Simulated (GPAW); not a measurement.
## Optical response of KScS2

Aim: the dielectric function of KScS2, and the optical constants that follow from it.

Main program and level: GPAW 26.7.0; DFT, PBE, plane-wave PAW (GPAW data sets), scalar-relativistic, RPA, optical limit.

Report form: the programs' logs are mostly left out.

## Step 1: Set-up

It takes space group R-3m (No. 166, trigonal). Conventional cell: a = 3.811 Å, b = 3.811 Å, c = 21.719 Å, α = 90.00°, β = 90.00°, γ = 120.00°. Sc has 6 S at 2.61 Å nearest. Nearest to K lie 6 S at 3.13 Å. Nearest to S lie 3 Sc at 2.61 Å and 3 K at 3.13 Å. Farther neighbours and most contacts between anions are not listed.

## Step 2: Ground state

The self-consistent density comes first; it also tells whether there is a gap, which decides the occupations and the need for a Drude term.

This step: DFT, PBE, plane-wave PAW (GPAW data sets), scalar-relativistic, ground state (GPAW 26.7.0).

Contents of gs.py:

```python
from ase import Atoms
from ase.dft.bandgap import bandgap
from gpaw import GPAW, PW, FermiDirac

atoms = Atoms(['Sc', 'K', 'S', 'S'],
              cell=[[1.905300000000, 1.100025467900, 7.239666666700],
                    [-1.905300000000, 1.100025467900, 7.239666666700],
                    [0.000000000000, -2.200050935800, 7.239666666700]],
              scaled_positions=[[0.500000000000, 0.500000000000, 0.500000000000],
                                [0.000000000000, 0.000000000000, 0.000000000000],
                                [0.768870000000, 0.768870000000, 0.768870000000],
                                [0.231130000000, 0.231130000000, 0.231130000000]],
              pbc=[True, True, True])
atoms.calc = GPAW(mode=PW(500), xc='PBE', kpts={'size': (7, 7, 7), 'gamma': True},
                  occupations=FermiDirac(0.05), maxiter=150, txt='gs.txt')
print('energy (eV)', atoms.get_potential_energy())
print('Fermi level (eV)', atoms.calc.get_fermi_level())
print('valence electrons', atoms.calc.get_number_of_electrons())
print('gap (eV)', bandgap(atoms.calc, output=None)[0])
print('direct gap (eV)', bandgap(atoms.calc, direct=True, output=None)[0])
atoms.calc.write('gs.gpw')
```

Command:

```sh
$ OMP_NUM_THREADS=1 python gs.py
```

Elapsed: 2.3 min, on 1 thread of Arm Neoverse V1, shared host; peak memory 0.29 GiB.

Read-outs, printed or worked out from the files:

```
energy                 : -21.17 eV
Fermi energy           : 5.161 eV
gap on the k-mesh      : 1.788 eV
direct gap on the mesh : 2.470 eV
electrons              : 32
```

There is a gap, 1.79 eV on this mesh (points off the mesh can give less), so no carriers' term is needed.

## Step 3: Bands for the response

At the fixed density, many empty bands are solved on the mesh of the response, since the spectrum sums over them.

This step: DFT, PBE, plane-wave PAW (GPAW data sets), scalar-relativistic, bands at fixed density (GPAW 26.7.0).

Contents of nscf.py:

```python
from ase.dft.bandgap import bandgap
from gpaw import GPAW, FermiDirac

calc = GPAW('gs.gpw').fixed_density(kpts={'size': (9, 9, 9), 'gamma': True}, nbands=64, convergence={'bands': 58},
                                    occupations=FermiDirac(0.001), txt='nscf.txt')
print('gap (eV)', bandgap(calc, output=None)[0])
print('direct gap (eV)', bandgap(calc, direct=True, output=None)[0])
print('top band over the Fermi level (eV)', min(calc.get_eigenvalues(kpt=k)[57] for k in range(len(calc.get_ibz_k_points()))) - calc.get_fermi_level())
calc.write('full.gpw', mode='all')
```

Command:

```sh
$ OMP_NUM_THREADS=1 python nscf.py
```

The job ended after 15 min (1 thread; peak memory 0.5 GiB).

This step gave:

| Quantity | Value |
| --- | --- |
| gap on the k-mesh | 1.774 eV |

## Step 4: Dielectric function, RPA

Local fields let the induced charge screen the field inside the cell, which as a rule lowers ε, most along directions where the density is uneven.

This step: DFT, PBE, plane-wave PAW (GPAW data sets), scalar-relativistic, RPA, optical limit (GPAW 26.7.0).

Contents of df.py:

```python
from gpaw.response.df import DielectricFunction

df = DielectricFunction('full.gpw', frequencies={'type': 'nonlinear', 'domega0': 0.03, 'omega2': 8},
                        ecut=50,
                        eta=0.15,
                        nbands=58,
                        txt='df.txt')
for direction in ['x', 'z']:
    df.get_dielectric_function(xc='RPA', direction=direction, filename=f'df_{direction}.csv')
```

Command:

```sh
$ OMP_NUM_THREADS=1 python df.py
```

Run time: 3 min. Hardware: 1 thread; peak memory 0.45 GiB.

This step gave:

* electronic dielectric constant ε∞, mean over x, y and z (by symmetry where fewer were run): 5.144
* main peak of Im epsilon, first axis: 4.915 eV

Some rows of df_x.csv (energy; Re and Im without local fields; Re and Im with them):

```text
0.000000, 6.487889, 0.000000, 5.755348, 0.000000
0.429336, 6.544207, 0.040358, 5.802554, 0.033801
0.878195, 6.736856, 0.092454, 5.963673, 0.077159
1.347938, 7.142703, 0.178975, 6.301278, 0.148229
1.840057, 7.987714, 0.386856, 6.996427, 0.315255
2.356191, 10.207169, 1.616080, 8.785792, 1.262146
2.898142, 7.839731, 7.754114, 7.334348, 6.237280
3.467895, 4.333693, 5.157564, 4.375941, 4.618567
4.067647, 5.981055, 4.032454, 5.392768, 3.577954
4.699832, 4.167581, 7.557005, 4.092187, 6.511382
5.367152, 2.299115, 5.987359, 2.519325, 5.484442
6.072622, 0.521476, 5.154915, 0.406587, 5.082722
6.819608, 0.993529, 2.880649, 0.695964, 2.595022
7.611886, 1.014440, 4.188513, 0.713682, 3.753683
8.453705, 0.421124, 2.922154, 0.015941, 2.500217
9.349861, 0.450824, 3.190573, 0.226656, 2.227284
10.305790, -0.224902, 2.385533, 0.066550, 1.851187
11.327680, 0.101911, 2.325995, 0.476360, 1.570177
12.422601, -0.240524, 1.980783, 0.402845, 1.544182
13.598673, -0.338750, 1.226717, 0.191257, 1.265181
```

Values under the direct gap are tails of Lorentzian lines. Im ε against photon energy; read off at these points:

```csv
photon energy (eV),E ∥ x,E ∥ z
0.000,0,0
0.250,0.0193,0.00573
0.500,0.0398,0.0117
0.750,0.0633,0.0182
1.000,0.0920,0.0255
1.250,0.130,0.0342
1.500,0.184,0.0452
1.750,0.270,0.0602
2.000,0.432,0.0830
2.250,0.845,0.125
2.500,2.33,0.235
2.750,5.17,0.573
2.938,6.32,0.868
3.000,6.22,0.991
3.250,5.15,1.38
3.500,4.55,1.09
3.750,3.65,1.29
4.000,3.43,1.10
4.250,4.49,1.20
4.500,5.99,1.83
4.750,6.51,2.26
4.934,6.54,2.29
5.000,6.38,2.27
5.250,5.27,2.41
5.500,5.94,2.74
5.565,6.07,2.77
5.750,5.57,2.88
6.000,5.11,3.61
6.250,4.51,3.57
6.500,3.30,3.66
6.750,2.65,3.98
7.000,2.85,4.14
7.250,2.92,3.83
7.500,3.69,4.16
7.612,3.75,4.43
7.750,3.47,5.06
7.966,3.07,5.52
8.000,3.09,5.51
8.250,2.91,4.77
8.500,2.42,4.27
8.750,2.26,4.19
9.000,2.39,3.55
9.250,2.29,2.86
9.500,2.10,2.77
9.750,2.06,2.33
10.000,2.14,2.06
10.250,1.91,1.98
10.500,1.64,1.90
10.750,1.56,1.86
11.000,1.57,1.77
11.250,1.53,1.82
11.500,1.62,1.78
11.750,1.52,1.68
12.000,1.46,1.51
12.250,1.51,1.44
12.500,1.53,1.44
12.750,1.47,1.26
13.000,1.44,1.32
13.250,1.37,1.56
13.500,1.31,1.82
13.750,1.23,1.93
```

The Re ε by photon energy:

| photon energy (eV) | E ∥ x | E ∥ z |
| --- | --- | --- |
| 0.0 | 5.76 | 3.92 |
| 0.5 | 5.82 | 3.94 |
| 1.0 | 6.03 | 4.00 |
| 1.5 | 6.47 | 4.11 |
| 2.0 | 7.37 | 4.32 |
| 2.5 | 9.41 | 4.72 |
| 3.0 | 6.12 | 4.98 |
| 3.5 | 4.32 | 4.50 |
| 4.0 | 5.13 | 4.51 |
| 4.5 | 5.46 | 5.14 |
| 5.0 | 2.49 | 4.58 |
| 5.5 | 2.18 | 4.60 |
| 6.0 | 0.651 | 4.39 |
| 6.5 | -0.180 | 3.90 |
| 7.0 | 1.03 | 3.20 |
| 7.5 | 1.12 | 3.19 |
| 8.0 | 0.368 | 1.71 |
| 8.5 | 0.0496 | 0.603 |
| 9.0 | 0.388 | -0.257 |
| 9.5 | 0.240 | -0.0866 |
| 10.0 | 0.240 | 0.0385 |
| 10.5 | 0.140 | 0.302 |
| 11.0 | 0.374 | 0.415 |
| 11.5 | 0.398 | 0.395 |
| 12.0 | 0.416 | 0.381 |
| 12.5 | 0.369 | 0.487 |
| 13.0 | 0.276 | 0.847 |
| 13.5 | 0.206 | 0.840 |

Values under the direct gap are tails of Lorentzian lines. Table of Im ε, E ∥ x by photon energy; read off at these points:

| photon energy (eV) | without local fields | with local fields |
| --- | --- | --- |
| 0.000 | 0 | 0 |
| 0.250 | 0.0230 | 0.0193 |
| 0.500 | 0.0476 | 0.0398 |
| 0.750 | 0.0758 | 0.0633 |
| 1.000 | 0.110 | 0.0920 |
| 1.250 | 0.156 | 0.130 |
| 1.500 | 0.223 | 0.184 |
| 1.750 | 0.330 | 0.270 |
| 2.000 | 0.535 | 0.432 |
| 2.250 | 1.07 | 0.845 |
| 2.500 | 3.03 | 2.33 |
| 2.750 | 6.64 | 5.17 |
| 2.938 | 7.75 | 6.32 |
| 3.000 | 7.51 | 6.22 |
| 3.250 | 6.06 | 5.15 |
| 3.500 | 5.03 | 4.55 |
| 3.750 | 3.93 | 3.65 |
| 4.000 | 3.84 | 3.43 |
| 4.250 | 5.15 | 4.49 |
| 4.500 | 7.05 | 5.99 |
| 4.654 | 7.58 | 6.51 |
| 4.750 | 7.53 | 6.51 |
| 4.934 | 7.36 | 6.54 |
| 5.000 | 7.08 | 6.38 |
| 5.250 | 5.79 | 5.27 |
| 5.500 | 6.29 | 5.94 |
| 5.750 | 5.68 | 5.57 |
| 6.000 | 5.18 | 5.11 |
| 6.250 | 4.57 | 4.51 |
| 6.500 | 3.53 | 3.30 |
| 6.750 | 2.93 | 2.65 |
| 7.000 | 3.15 | 2.85 |
| 7.250 | 3.23 | 2.92 |
| 7.500 | 4.12 | 3.69 |
| 7.554 | 4.19 | 3.75 |
| 7.750 | 3.87 | 3.47 |
| 8.000 | 3.55 | 3.09 |
| 8.250 | 3.31 | 2.91 |
| 8.500 | 2.86 | 2.42 |
| 8.750 | 2.86 | 2.26 |
| 9.000 | 3.16 | 2.39 |
| 9.250 | 3.22 | 2.29 |
| 9.500 | 3.11 | 2.10 |
| 9.750 | 3.05 | 2.06 |
| 10.000 | 2.98 | 2.14 |
| 10.250 | 2.48 | 1.91 |
| 10.500 | 2.16 | 1.64 |
| 10.750 | 2.19 | 1.56 |
| 11.000 | 2.28 | 1.57 |
| 11.250 | 2.29 | 1.53 |
| 11.500 | 2.23 | 1.62 |
| 11.750 | 2.07 | 1.52 |
| 12.000 | 2.02 | 1.46 |
| 12.250 | 2.04 | 1.51 |
| 12.500 | 1.92 | 1.53 |
| 12.750 | 1.75 | 1.47 |
| 13.000 | 1.63 | 1.44 |
| 13.250 | 1.47 | 1.37 |
| 13.500 | 1.30 | 1.31 |
| 13.750 | 1.17 | 1.23 |

Refractive index n and extinction k against photon energy:

```csv
photon energy (eV),"n, E ∥ x","k, E ∥ x","n, E ∥ z","k, E ∥ z"
0.0,2.40,0,1.98,0
0.5,2.41,0.00826,1.98,0.00295
1.0,2.46,0.0187,2.00,0.00637
1.5,2.54,0.0361,2.03,0.0111
2.0,2.72,0.0796,2.08,0.0200
2.5,3.09,0.378,2.17,0.0541
3.0,2.72,1.14,2.24,0.221
3.5,2.30,0.989,2.14,0.254
4.0,2.38,0.723,2.14,0.257
4.5,2.61,1.15,2.30,0.397
5.0,2.16,1.48,2.20,0.516
5.5,2.06,1.44,2.23,0.615
6.0,1.70,1.50,2.24,0.804
6.5,1.25,1.32,2.15,0.852
7.0,1.43,1.00,2.05,1.01
7.5,1.58,1.17,2.05,1.01
8.0,1.32,1.17,1.93,1.42
8.5,1.11,1.09,1.57,1.36
9.0,1.18,1.01,1.28,1.38
9.5,1.09,0.969,1.16,1.20
10.0,1.09,0.977,1.02,1.00
10.5,0.945,0.868,1.06,0.901
11.0,0.996,0.786,1.06,0.838
11.5,1.02,0.797,1.05,0.845
12.0,0.983,0.742,0.985,0.768
12.5,0.986,0.777,1.00,0.719
13.0,0.934,0.772,1.10,0.602
13.5,0.876,0.749,1.19,0.764
```

The reflectivity at normal incidence by photon energy; read off at these points:

```
photon energy (eV)  E ∥ x (%)  E ∥ z (%)
             0.000       16.9       10.8
             0.250       17.0       10.8
             0.500       17.1       10.9
             0.750       17.4       11.0
             1.000       17.8       11.1
             1.250       18.3       11.3
             1.500       19.0       11.5
             1.750       20.0       11.8
             2.000       21.4       12.3
             2.250       23.6       12.8
             2.500       26.7       13.7
             2.750       29.2       14.6
             2.819       29.4       14.7
             3.000       28.2       15.1
             3.250       24.6       14.3
             3.500       22.5       13.7
             3.750       19.5       14.0
             4.000       20.3       13.7
             4.250       23.8       15.1
             4.500       27.2       16.8
             4.750       28.4       16.9
             5.000       29.0       16.3
             5.250       25.5       16.9
             5.500       28.0       17.5
             5.665       29.9       17.5
             5.750       29.6       18.0
             6.000       28.7       19.7
             6.250       30.4       18.9
             6.282       30.4       18.7
             6.500       26.5       19.2
             6.750       19.2       20.0
             7.000       17.2       20.5
             7.250       16.6       19.3
             7.500       21.2       20.6
             7.750       23.8       24.1
             8.000       21.8       27.3
             8.250       23.6       27.0
             8.500       21.2       25.8
             8.750       17.6       28.2
             9.000       18.1       27.9
             9.250       18.7       24.8
             9.500       17.9       23.9
             9.750       16.6       23.8
            10.000       18.1       19.8
            10.250       18.8       17.1
            10.500       16.7       16.2
            10.750       14.3       15.7
            11.000       13.4       14.3
            11.250       12.4       14.1
            11.500       13.5       14.5
            11.750       13.2       14.8
            12.000       12.3       13.0
            12.250       12.2       11.7
            12.500       13.3       11.4
            12.750       13.4       9.16
            13.000       13.9       7.81
            13.250       14.0       9.23
            13.500       14.1       11.5
            13.750       13.7       14.8
```

Optical constants at common wavelengths, from n + ik = √ε:

```
wavelength (nm)   n x    k x  R (%) x   1/α x   n z    k z  R (%) z   1/α z
           1550  2.43  0.014     17.4  8.8 µm  1.99  0.005     11.0   25 µm
            532  2.95  0.193     24.5  219 nm  2.13  0.035     13.1  1.2 µm
            450  3.10  0.844     29.2   42 nm  2.23  0.131     14.6  274 nm
            405  2.62  1.141     27.3   28 nm  2.24  0.252     15.1  128 nm
            365  2.35  1.014     23.3   29 nm  2.11  0.273     13.4  106 nm
            308  2.40  0.725     20.5   34 nm  2.15  0.253     13.9   97 nm
            193  1.29  1.402     28.5   11 nm  2.14  0.828     18.8   19 nm
```

Below the direct gap, k and the depth come from the tails of the Lorentzian lines, not from transitions.

Rows near the edge hang on the gap, which this functional as a rule makes too small, and phonon-assisted absorption is left out.

At 1064 nm the birefringence n(z) − n(x) is -0.471: the crystal is uniaxial negative at this level.

## Step 5: Outcome

* electronic dielectric constant ε∞, mean over x, y and z (by symmetry where fewer were run) (RPA): 5.14
* main peak of Im epsilon, first axis: 4.92 eV

**Reading.** At this level (PBE, RPA) KScS2 has a mean ε∞ = 5.14 and n = 2.43 at 1550 nm (E ∥ x), and Im ε peaks at 4.9 eV (E ∥ x). On the mesh the gap is 1.77 eV and the least direct gap 2.47 eV, so on this mesh the band edges lie at different points. Local fields change the static value along x from 6.49 to 5.76 (-11 %). Distinct maxima of Im ε, read by a parabola through the highest points, lie at 2.95 eV (6.3), 4.92 eV (6.5), 5.59 eV (6.1) and 7.59 eV (3.8) for E ∥ x. The static values by axis are 5.76 (x), 3.92 (z). At 1064 nm the birefringence n(z) − n(x) is -0.471: the crystal is uniaxial negative at this level. Excitons and phonon-assisted transitions are missing; PBE gaps are as a rule too small, which pulls the onset down and ε∞ up. The sum runs over mesh points, so small or evenly spaced maxima can still be ripples of the mesh. In this version of GPAW the matrix elements of the optical limit are incomplete, which can lower ε − 1 by up to a tenth where first-row anions or d states rule, and shift it by more in d metals. Besides steps told in other documents, this task had 2 steps that ran out of time; those not told in a step above aren't shown.

[Machine, clock and banner lines and Python warnings are left out of the logs.]

[Logs are printed without paths, hosts, clocks, repeated set-up lines and the standing remarks that a program may print on its own settings, such as how far it seeks lower states.]

[Hosts, paths, dates, database ids (printed as entryN), source tags and the programs' standing remarks are cut or masked in the printed files.]
